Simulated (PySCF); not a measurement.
Gas-phase reaction: 4 HSiNH₂ → 4 N + H₂ + 2 Si₂H₅

Energies from PySCF (xtb for GFN2), thermal terms from the rigid-rotor harmonic-oscillator model, ideal gas at 1 bar. † marks an energy on the PBE0/def2-TZVP geometry and frequencies; other levels use their own. 6-31G* has spherical d functions here. Open shells (unrestricted): N (multiplicity 4), Si₂H₅ (multiplicity 2); the rest are closed-shell singlets. GFN2 has no spin-polarisation term. B3LYP is the form with VWN-RPA correlation. HSiNH₂, Si₂H₅: computed as isolated molecules; such fragments, hydroxides, amides, oligomers or adducts are transient or little studied in the gas. The harmonic model lacks anharmonicity and excited electronic states, which grow with temperature; levels with a mode under 35 cm⁻¹ are left out. Internal rotation in HSiNH₂, Si₂H₅ is treated as a harmonic vibration of one conformer, which makes the entropy rough.

ΔH° and ΔS° at 298 K: B3LYP/6-31G* 1814 kJ, 345 J/K; GFN2-xTB 3168 kJ, 335 J/K; HF/6-31G* 683 kJ, 343 J/K; M06-2X/def2-TZVP† 1914 kJ, 346 J/K; PBE/def2-SVP 2021 kJ, 348 J/K.

Question: With the heat capacities included, give log10 K (1 bar) at 500, 600, 1000, 1200, 2000 K from B3LYP/6-31G*, GFN2-xTB, HF/6-31G*, M06-2X/def2-TZVP†, PBE/def2-SVP.

Answer: 
```
T (K)  B3LYP/6-31G*  GFN2-xTB  HF/6-31G*  M06-2X/def2-TZVP†  PBE/def2-SVP
-----  ------------  --------  ---------  -----------------  ------------
500          -171.1    -313.1      -53.1             -181.5        -192.6
600          -139.3    -257.7      -41.0             -147.9        -157.2
1000          -75.2    -146.6      -16.3              -80.4         -85.9
1200          -59.1    -118.7      -10.0              -63.4         -68.0
2000          -26.6     -62.8        2.8              -29.1         -31.9
```
